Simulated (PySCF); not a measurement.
Gas-phase reaction: BHCl₂ + H₂ ⇌ BH₂Cl + HCl

Computed with PySCF (xtb for GFN2) and rigid-rotor harmonic-oscillator thermochemistry at 1 bar. † marks an energy on the PBE0/def2-TZVP geometry and frequencies; other levels use their own. MP2 freezes the core. 6-31G* has spherical d functions here. All species are closed-shell singlets. BH₂Cl: computed as isolated molecules; such fragments, hydroxides, amides, oligomers or adducts are transient or little studied in the gas. MP2 isn't extrapolated to the basis-set limit.

| level | ΔH°(298 K), kJ |
|---|---|
| GFN2-xTB | 24 |
| HF/6-31G* | 66 |
| MP2/def2-SVP† | ___ |
| MP2/def2-TZVPP† | ___ |
| PBE0/def2-SVP† | 87 |

Q: Complete the blanks.

A: 
- MP2/def2-SVP†, ΔH°(298 K), kJ: 91
- MP2/def2-TZVPP†, ΔH°(298 K), kJ: 84
